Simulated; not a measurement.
# NaNbSe3 (built on the sites of a database entry of NaNbO3): from the cell to its phonons, part 2 of 2

How does NaNbSe3 (built on the sites of a database entry of NaNbO3) vibrate, and is this structure a minimum?

DFT PBEsol, scalar-relativistic, plane waves, PAW.

So far. Step 4 (Relaxing to small forces for the phonons): The forces vanish by symmetry and the pressure is -0.003 GPa, within the tolerances set. The cell now holds 25.48 Å³/atom. Step 5 (Zone-centre response): Before it was imposed, the acoustic sum rule was missed by 3.3e-5 eV/Å². Small misses are needed for a sound result but don't prove that mesh and cutoff are converged. The lowest optical mode is imaginary, 41.7i cm⁻¹, so the energy falls along it. The relaxed cell has a = 5.032 Å (conventional setting).

The structure was built from a prototype and need not be the compound's stable phase.

## Step 6: The dispersion

Stability and thermal properties need the whole zone. Linear response on a 2×2×2 q mesh gives force constants as far as a supercell of that size would.

File input.yaml:

```yaml
crystal:
  lattice:
    - [5.0315559458, 0.0, 0.0]
    - [0.0, 5.0315559458, 0.0]
    - [0.0, 0.0, 5.0315559458]
  atoms:
    - { symbol: Na, position: [0.0, 0.0, 0.0] }
    - { symbol: Nb, position: [0.5, 0.5, 0.5] }
    - { symbol: Se, position: [0.5, 0.5, 0.0] }
    - { symbol: Se, position: [0.0, 0.5, 0.5] }
    - { symbol: Se, position: [0.5, 0.0, 0.5] }
kpoints:
  mp_grid: { grid: [8, 8, 8] }
hamiltonian:
  xc: pbesol
scf:
  occupations: { method: methfessel_paxton, width: 0.2 }
output:
  eigenvalues: true
phonons:
  method: dfpt
  qmesh: [2, 2, 2]
  temperatures: { t_max: 1000, t_step: 50 }
  qpath:
    path:
      - [[0.0, 0.0, 0.0], [0.0, 0.5, 0.0], [0.5, 0.5, 0.0], [0.0, 0.0, 0.0], [0.5, 0.5, 0.5], [0.0, 0.5, 0.0]]
      - [[0.5, 0.5, 0.5], [0.5, 0.5, 0.0]]
    npoints: 10
```

On the command line:

```
> dft run input.yaml --threads 8 --pin off --max-ram 14336MiB --backend cpu --events-out ev --progress --plain --runs-dir out
```

Numbers of over 12 decimals in the logs are rounded to 6 here.

What it wrote:

```text
[...]
Crystal: 5 atoms, lattice volume = 127.382 Å³
Basis set: ecut = 420 eV, 2517 PW (Γ), exchange–correlation on 72×72×72 points (8 copies of the dense FFT grid, shifted against one another)
Bands: 42, of which v1, the nominal top of the filled ones, is band 35 counted from 1 (34 counted from 0)
Symmetry: 48 space group operations
k-points: 35 of 512
[...]
SCF iter   1: F=—  HF=-22246.976833 eV  |F-HF|=—  |Δ(HF+E_count)|=         —  Δρ=2.46e-3  dr2=9.65e-3  ethr=1.77e-3  ⟨swp⟩=5.9  Hψ=5148  notcnv=0
[...]
SCF iter   9: F=-22246.976743 eV  HF=-22246.976743 eV  |F-HF|=7.28e-12  |Δ(HF+E_count)|=  2.91e-11  S|Δr|=    0.00e0  Δρ=1.49e-8  dr2=1.47e-13  ethr=1.00e-12  ⟨swp⟩=8.0  Hψ=6449  notcnv=0
SCF 1 converged in 9 iterations: F = -22246.976743 eV  dr2 = 1.47e-13
[...]
SCF iter   7: F=-22246.976743 eV  HF=-22246.976743 eV  |F-HF|=1.09e-11  |Δ(HF+E_count)|=  7.28e-12  S|Δr|=    0.00e0  Δρ=4.29e-8  dr2=3.49e-12  ethr=1.00e-12  ⟨swp⟩=2.7  Hψ=3011  notcnv=0
SCF 2 converged in 7 iterations: F = -22246.976743 eV  dr2 = 3.49e-12
[...]
phonons: the bands overlap, so this run is a metal and interpolates without the dipole-dipole term. If the crystal is really an insulator or semiconductor, its LO-TO splitting is missing
NSCF: frozen V_eff on 35 k-points
WARN: eigensolver did not converge (k=30): 1 band(s) unlocked after 20 sweeps at ethr=1.10e-12 eV (storage-precision floor; scheduled 1.00e-12 eV) (lowest unlocked band 41, counted from 0; max residual 6.64e-6 eV among the unlocked bands, 6.64e-6 eV over every band; other slots of this pass that fall short are told together in one closing line; warning suppressed until the next SCF loop or pass starts)
[...]
DFPT response loops at q = (0, 0, 0) (fractional): preconditioner auto → Kerker (q_TF=auto, 2.469 Å⁻¹) (partly filled bands, converged f_vac=0.143); β = 1.00, the filter's whole step (`scf.mixing.beta` (0.50) is not read by the response loops under this deck's `scf.mixing.preconditioner`; to damp them name `kerker` or `kerker_dos`, under which they read `scf.mixing.beta`, and type it under 1.00, their step now; both keys bind the ground state too); Broyden in place of MSR1
[...]
SCF converged after 9 iterations
[...]
Free energy (F): -22246.976743 eV
[...]
Internal energy: -22246.950603 eV  (E = F + TS)
E sigma→0 (E₀):  -22246.970208 eV
Entropy (-TS):   -0.026140 eV (-5.228 meV/atom)
Fermi energy:    7.473082 eV
[...]
--- Band table (eV; the first three rows and the last of 35) ---
  k-point 0: bands = [... 31 lower, 6.2745, 6.5896, 6.5896, 6.5896, 7.0050, 7.0050, 7.0050, 8.5816, ... 3 higher]
  k-point 1: bands = [... 31 lower, 6.1899, 6.3196, 6.5955, 6.7307, 6.7307, 7.4733, 7.4733, 8.5866, ... 3 higher]
  k-point 2: bands = [... 31 lower, 5.4275, 6.0014, 6.6098, 6.7628, 6.7628, 8.2445, 8.2445, 8.5965, ... 3 higher]
  k-point 34: bands = [... 31 lower, 2.8905, 7.7473, 7.7473, 7.7473, 9.1750, 9.1750, 9.1750, 9.5391, ... 3 higher]
--- Phonons (Γ-DFPT): 4 representative perturbations + reference (Σ response iterations 12) ---
  ASR residual: 4.183e-5 → 0.000e0 eV/Å²; symmetrization residual: 9.539e-6 eV/Å²
  ASR residual per site (eV/Å²): 1.21e-8 4.18e-5 2.55e-5 2.55e-5 2.55e-5
[...]
--- Phonons (arbitrary-q DFPT): 4 irreducible q on the 2×2×2 mesh ---
  q = [0.0000, 0.0000, 0.0000] (star 1, of the zone-centre solve; hermiticity 1.64e-6, symmetrization 5.23e-12): -41.73 -41.73 -41.73 -0.00 -0.00 -0.00 43.75 43.75 43.75 55.67 55.67 55.67 232.82 232.82 232.82
  q = [0.0000, 0.0000, -0.5000] (star 3, 9 solved perturbations in 975 linear systems a pass and spin channel, the states on 125 of 512 k-point pairs; hermiticity 5.54e-7, symmetrization 1.44e-12): -36.88 -36.88 -31.17 -31.17 -21.17 46.92 46.92 58.36 82.46 82.94 82.94 185.25 229.35 229.35 247.37
[...]
sum rule: each row above includes the acoustic sum rule's correction from the zone centre's row sums; it moved no ω² by more than (0.35 cm⁻¹)²
  mesh force constants: q→R imaginary residual 2.21e-18; ASR residual 4.183e-5 → 0.000e0 eV/Å²; symmetrization residual 1.066e-14 eV/Å²
  interpolated dispersion: 62 rows × 15 modes
  density of states and harmonic sums: on the 12×12×12 q-mesh, interpolated from the force constants of a 2×2×2 supercell (no non-analytic term)
  largest difference from the sums on the solved wave vectors: F 2.14e-1 eV, S 2.77e-4 and C_V 6.52e-5 eV/K
  zero-point energy: 0.079328 eV/cell   skipped modes (ω ≤ 0): 416, of them read as no rigid motion or as one in doubt: 413 (4.766e0 modes/cell left out, lowest -140.74 cm⁻¹)   left out of the sums: 3.18e-1 of the cell's modes: C_V's classical limit lies that fraction below 3 k_B per atom; for a crystal, a wire or a layer, F and S can be off by more, and a phonons.interpolated_qmesh denser along its periods is the remedy for the sampling
```

Run time: 6.2 min. Hardware: 8 threads of Arm Neoverse N1, shared host; peak memory 2 GiB.

This step gave:

* sum-rule residual before enforcement: 4.18e-5 eV/Å²
* lowest frequency on the path: -140.7 cm⁻¹
* highest frequency on the path or at a solved wavevector: 288.2 cm⁻¹
* lowest mode on the q mesh (acoustic modes at Γ apart): -140.7 cm⁻¹

Frequencies (cm⁻¹) solved at each irreducible wavevector; negative means imaginary. Frequencies by wavevector, by row:

```csv
q in reciprocal lattice units,star,mode 1,mode 2,mode 3,mode 4,mode 13,mode 14,mode 15
0 0 0,1,-41.7,-41.7,-41.7,0,232.8,232.8,232.8
0 0 -0.5,3,-36.9,-36.9,-31.2,-31.2,229.3,229.3,247.4
0 -0.5 -0.5,3,-58.5,-53.2,-35.9,-35.9,185.6,226.1,268.3
-0.5 -0.5 -0.5,1,-140.7,-140.7,-58.4,-58.4,183.2,183.2,286.1
```

Interpolated from a 2×2×2 q mesh. The phonon branches at the labelled points (cm⁻¹):

```csv
point,branch 1,branch 2,branch 3,branch 4,branch 12,branch 13,branch 14,branch 15
Γ,-42,-42,-42,0,56,233,233,233
halfway,-40,-40,-32,-12,133,231,231,240
X,-37,-37,-31,-31,185,229,229,247
halfway,-43,-38,-36,-35,174,185,228,267
M,-58,-53,-36,-36,186,186,226,268
halfway,-39,-38,-36,-26,135,200,230,260
Γ,-42,-42,-42,0,56,233,233,233
halfway,-40,-38,-38,-25,136,191,191,279
R,-141,-141,-58,-58,183,183,183,286
halfway,-43,-39,-37,-34,156,182,185,285
X,-37,-37,-31,-31,185,229,229,247
jump to R,-141,-141,-58,-58,183,183,183,286
halfway,-94,-58,-34,-34,162,184,184,287
M,-58,-53,-36,-36,186,186,226,268
```

Tetrahedra on a 12×12×12 mesh, mean over bins of 5 cm-1. Interpolated from a 2×2×2 q mesh. Phonon density of states against wavenumber; read off at these points:

wavenumber (cm⁻¹), phonon density of states (1/cm⁻¹/cell) and a bar:
```
     -142      0.000 
     -132      0.001 
     -118      0.001 
     -108      0.002 
      -98      0.002 
      -82      0.003 
      -72      0.004 
      -62      0.006 #
      -48      0.045 ####
      -38      0.300 ##############################
      -28      0.062 ######
      -12      0.025 ##
       -2      0.019 ##
        8      0.021 ##
       22      0.027 ###
       32      0.027 ###
       42      0.071 #######
       58      0.084 ########
       68      0.070 #######
       78      0.068 #######
       88      0.054 #####
      102      0.072 #######
      108      0.092 #########
      112      0.073 #######
      122      0.013 #
      138      0.006 #
      148      0.008 #
      158      0.021 ##
      172      0.026 ###
      182      0.102 ##########
      192      0.024 ##
      208      0.021 ##
      218      0.030 ###
      228      0.049 #####
      242      0.005 
      252      0.012 #
      262      0.020 ##
      278      0.023 ##
      288      0.029 ###
```

The partial phonon density of states has structure finer than the step of the table below, so its rows give means over 20 cm⁻¹, whole bins alone (the curve runs from -144 to 307 cm⁻¹). Peaks (cm⁻¹: height): Na -35.9: 0.231; Nb -41.5: 0.0163, 94.5: 0.0136, 139.8: 0.0135, 182.3: 0.0746; Se -50.0: 0.0381, 23.6: 0.0336, 57.6: 0.0660, 74.6: 0.0626, 111.5: 0.0724, 227.7: 0.0330, 284.3: 0.0271.

Phonopy on the run's constants, 11x11x11 mesh, Gaussian sigma 3.2 cm-1. Interpolated from a 2×2×2 q mesh. Table of partial phonon density of states by wavenumber; means over each step; values in 1/cm⁻¹/cell:

```csv
wavenumber (cm⁻¹),Na,Nb,Se
-120,0,1.1e-5,0.00120
-100,4.2e-6,6.4e-5,0.00280
-80,4.2e-5,1.0e-4,0.00229
-60,6.9e-4,0.00110,0.0150
-40,0.125,0.0113,0.0290
-20,0.0165,0.00711,0.0202
0,6.3e-4,0.00297,0.00522
20,0.00170,0.00354,0.0248
40,0.00225,0.00413,0.0390
60,8.9e-4,0.0109,0.0571
80,4.7e-4,0.00766,0.0529
100,5.1e-4,0.00999,0.0568
120,2.0e-4,0.00320,0.0367
140,1.0e-4,0.00699,0.00129
160,2.2e-4,0.0177,0.00466
180,3.7e-4,0.0446,0.00847
200,2.6e-5,0.00800,0.0124
220,0,0.00664,0.0266
240,0,0.00178,0.00975
260,2.1e-6,0.00119,0.0174
280,8.0e-7,9.0e-4,0.0242
```

Symmetry leaves 4 wavevectors to solve. The lowest mode among them, the acoustic zeros apart, lies at q = (-0.5, -0.5, -0.5) and is imaginary, 140.7i cm⁻¹, so the energy falls along it.

## Step 7: Another isotope

An isotope changes the mass and not the force constants, so no new electronic calculation is needed; the shifts show which modes move this element.

The same force constants with the mass of Se changed from 78.971 to 81.917 u (phonopy, no LO-TO term). Both lists are sorted by frequency; levels can cross, so a row need not hold one and the same mode. Modes under 3 cm⁻¹ are left out. Isotope shifts, by row, the first 40 of 57 rows:

```csv
q,rank,natural mass (cm⁻¹),changed mass (cm⁻¹)
0 0 0,1,-41.73,-41.71
0 0 0,2,-41.73,-41.71
0 0 0,3,-41.73,-41.71
0 0 0,7,43.75,42.96
0 0 0,8,43.75,42.96
0 0 0,9,43.75,42.96
0 0 0,10,55.67,55.19
0 0 0,11,55.67,55.19
0 0 0,12,55.67,55.19
0 0 0,13,232.8,229.3
0 0 0,14,232.8,229.3
0 0 0,15,232.8,229.3
0 0 -0.5,1,-36.88,-36.88
0 0 -0.5,2,-36.88,-36.88
0 0 -0.5,3,-31.17,-31.01
0 0 -0.5,4,-31.17,-31.01
0 0 -0.5,5,-21.17,-21.17
0 0 -0.5,6,46.92,46.16
0 0 -0.5,7,46.92,46.16
0 0 -0.5,8,58.36,57.3
0 0 -0.5,9,82.46,81
0 0 -0.5,10,82.94,81.44
0 0 -0.5,11,82.94,81.44
0 0 -0.5,12,185.2,185.2
0 0 -0.5,13,229.3,225.9
0 0 -0.5,14,229.3,225.9
0 0 -0.5,15,247.4,242.9
0 -0.5 -0.5,1,-58.5,-57.44
0 -0.5 -0.5,2,-53.23,-53.06
0 -0.5 -0.5,3,-35.86,-35.86
0 -0.5 -0.5,4,-35.86,-35.86
0 -0.5 -0.5,5,-33.14,-33.14
0 -0.5 -0.5,6,48.18,47.3
0 -0.5 -0.5,7,72.88,71.57
0 -0.5 -0.5,8,72.88,71.57
0 -0.5 -0.5,9,81.83,80.35
0 -0.5 -0.5,10,81.83,80.35
0 -0.5 -0.5,11,122.1,119.9
0 -0.5 -0.5,12,185.6,185.5
0 -0.5 -0.5,13,185.6,185.5
```

A mode of this element alone would shift by -1.81 %. The highest zone-centre frequency without the field goes from 232.8 to 229.3 cm⁻¹ (-1.5 %).

## Step 8: Summary of results

```yaml
space_group_after_relaxation_within_0p01_a: Pm-3m
volume_per_atom: 25.5 Å³
electronic_character: no gap on this mesh
highest_optical_mode_at_the_zone_centre_no_lo_to_term: 233 cm⁻¹
lowest_optical_zone_centre_mode: -41.7 cm⁻¹
lowest_mode_on_the_q_mesh_acoustic_modes_at_gamma_apart: -141 cm⁻¹
highest_frequency_on_the_path_or_at_a_solved_wavevector: 288 cm⁻¹
imaginary_modes_on_the_2x2x2_q_mesh: yes
```

Modes are clearly imaginary (beyond 10i cm⁻¹) at 4 of the 4 irreducible wavevectors, most at q = (-0.5, -0.5, -0.5) (140.7i cm⁻¹), so this structure is not a minimum of the energy. The optical modes at Γ span -42 to 233 cm⁻¹ (negative means imaginary). The highest mode in this list at Γ, 232.8 cm⁻¹, is mostly motion of Se (82 % of the kinetic energy). With no gap, or one that is small against the smearing, the frequencies hang on the k mesh and the smearing, most of all near Kohn anomalies. A phonon run warned that its eigensolver left some bands unconverged in a pass. The starting cell was built on a prototype and not taken from a measurement, so the phase need not exist. These are harmonic frequencies at zero temperature: anharmonic shifts, linewidths and thermal expansion are left out.

[Logs are printed without paths, hosts, clocks, repeated set-up lines and the standing remarks that a program may print on its own settings, such as how far it seeks lower states.]

[Hosts, paths, dates, database ids (printed as entryN), source tags and the programs' standing remarks are cut or masked in the printed files.]
